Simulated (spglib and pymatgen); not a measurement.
**La(Sb$_{3}$Os)$_{4}$ in Im-3**

Space group Im-3 (No. 204); a = b = c = 9.366 Å, α = β = γ = 90.00°

```tsv
atom	site	symmetry	x	y	z
La	2a	m-3.	0.0000	0.0000	0.0000
Sb	24g	m..	0.0000	0.1574	0.3404
Os	8c	.-3.	0.2500	0.2500	0.2500
```

**Question.** What layers does a cut along (111) meet, and what is the surface unit cell?

**Answer.** Surface mesh 13.246 Å × 13.246 Å, angle 120.0°, area 151.95 Å². The stacking repeats (up to a lateral shift) every 2.704 Å. Layers (atoms within 0.1 Å grouped), per mesh:

| layer | height (Å) | atoms | gap to next (Å) |
|---|---|---|---|
| 1 | 0.00 | Sb3 | 0.36 |
| 2 | 0.36 | Os4 | 0.36 |
| 3 | 0.72 | Sb3 | 0.99 |
| 4 | 1.71 | Sb6 La | 0.99 |

Coordinates from mp-1106066 of the Materials Project (computed, not measured). (spglib and pymatgen; tolerance 0.01 Å.)
